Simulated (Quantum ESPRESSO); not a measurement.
# Electric field gradients in CsLuS2

```xyz
4
Lattice="1.9940 1.1512 8.0451 -1.9940 1.1512 8.0451 0.0000 -2.3025 8.0451" Properties=species:S:1:pos:R:3 pbc="T T T"
Cs     0.0000     0.0000     0.0000
Lu     0.0000     0.0000    12.0677
S      0.0000     0.0000    18.6829
S      0.0000     0.0000     5.4525
```
The geometry is a computed Materials Project entry, not a measured one. It is CsLuS2 in R-3m; whether this form has been observed was not checked. Stability against distortions was not tested. Forces on the atoms reach 0.33 eV/Å at this level. The run has no spin polarisation.

Computed: field gradients by PBE PAW (JTH datasets; density from pw.x of a modified build of Quantum ESPRESSO, gradients reconstructed from it by a script), 22.5 Ha, k-mesh 7×7×7 through Γ.

```csv
site,site symmetry,Vzz (10²¹ V/m²),η_Q,∣C_Q∣ (MHz)
Cs (atom 1),-3m,-17.95,0.00,1.49 (¹³³Cs)
Lu (atom 2),-3m,4.98,0.00,420 (¹⁷⁵Lu)
"S (atoms 3, 4)",3m,-0.37,0.00,0.60 (³³S)
```

Quadrupole moments taken as inputs (sizes, barn, from the tables of PySCF and pymatgen): ¹³³Cs 0.00343, ¹⁷⁵Lu 3.49, ³³S 0.0678.

Convention: |Vzz| is the largest principal value, η_Q = (Vxx − Vyy)/Vzz, |C_Q| = |eQVzz/h|. Cores are frozen. Against all-electron runs on small test molecules, this scheme's |Vzz| missed by −3 % on S. Cs, Lu had no test against all-electron runs. Spin–orbit coupling is left out, a limit on Cs, Lu. The structure is static (0 K, no zero-point motion).
